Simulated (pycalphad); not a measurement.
**Effect of Cu content in Al-Zn-Mg-Cu**

All values are pycalphad results on the COST 507 light-alloy database (1999) (1 atm), not direct measurements. The data set is of 1999 and partly superseded. The system is extrapolated from its subsystems; higher-order compounds may be missing. Amounts are mole fractions of atoms. Diffusion is slow at the low end, where real alloys seldom reach equilibrium.

```tsv
alloy	liquidus (K)	first solid	solidus (K)	phases at 380 K
Al-1.843Zn-0.2203Mg-14.57Cu (wt.%)	…	FCC_A1	…	…
Al-1.701Zn-0.2032Mg-26.86Cu (wt.%)	846	FCC_A1	800	FCC_A1 0.58, ALCU_THETA 0.41, LAVES_C14 0.01
Al-1.579Zn-0.1887Mg-37.41Cu (wt.%)	831	ALCU_THETA	788	ALCU_THETA 0.61, FCC_A1 0.38, LAVES_C14 0.01
Al-1.473Zn-0.176Mg-46.54Cu (wt.%)	857	ALCU_THETA	751	ALCU_THETA 0.82, FCC_A1 0.17, LAVES_C14 0.01, MG2ZN11 under 0.01
```

Question: Fill in the missing entries.

Answer: 
- Al-1.843Zn-0.2203Mg-14.57Cu (wt.%), liquidus (K): 888
- Al-1.843Zn-0.2203Mg-14.57Cu (wt.%), solidus (K): 806
- Al-1.843Zn-0.2203Mg-14.57Cu (wt.%), phases at 380 K: FCC_A1 0.79, ALCU_THETA 0.20, LAVES_C14 0.01

Database names, with the compositions (at.%) that they take in these runs: ALCU_THETA: Al 67 Cu 32; LAVES_C14: Zn 32-66 Mg 33 Al 0-21 Cu 0-14; MG2ZN11: Zn 84 Mg 15. FCC_A1 is fcc.
